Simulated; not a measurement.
The gradient vanishes at this geometry of [C4]+ (point group C2v).

```xyz
4

C      0.0000     0.7272    -0.0651
C      1.2119     0.0000     0.0651
C      0.0000    -0.7272    -0.0651
C     -1.2119     0.0000     0.0651
```
Charge +1, spin multiplicity 2.

Problem. Minimum or saddle, according to PBE-D3(BJ)/def2-TZVP, unrestricted?

Solution. First-order saddle, 1210i cm⁻¹. Harmonic wavenumbers (cm⁻¹): 1210i, 338, 727, 871, 1045, 1394. The lowest imaginary mode moves mainly C2, C4, C1, C3. Stepping along it and relaxing lowers the energy by 44.1 kJ/mol: the network is kept, and the end is planar, 5 bonds (2 C with 2 neighbours, 2 C with 3 neighbours) (that point against this one: C–C 1.44/1.69 against 1.42/1.45 Å; sorted bond angles differing by up to 10°, perhaps another electronic state), and the point group is then D2h (minimum). The finite-difference Hessian keeps the D3 coordination weights fixed. At the final point <S²> = 0.75. The multiplicity was held at 2; other spin states were not compared, and one may lie lower. At the first point: <S²> is 1.17 against 0.75 for a pure state, so the energy is that of a mixture of spin states.
